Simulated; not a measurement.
Space group F-43m (No. 216); a = b = c = 4.575 Å, α = β = γ = 90.00°

| atom | site | symmetry | x | y | z |
|---|---|---|---|---|---|
| O | 4d | -43m | 0.7500 | 0.7500 | 0.7500 |
| Mg | 4a | -43m | 0.0000 | 0.0000 | 0.0000 |

Problem. How many optical modes are there at Γ, of which symmetry, and which show in IR and Raman spectra?

Solution. Point group -43m, 2 atoms in the primitive cell, 6 modes. Γ = 2T2. Acoustic: T2. IR active: T2. Raman active: T2. Silent: none. (Labels as in phonopy's character tables, standard setting.)

Cell and atoms are relaxed ones (PBEsol, not spin-polarised, no dispersion term). These elements were put into this structure type; it need not be a real phase. By spglib and pymatgen, symprec 0.01 Å.
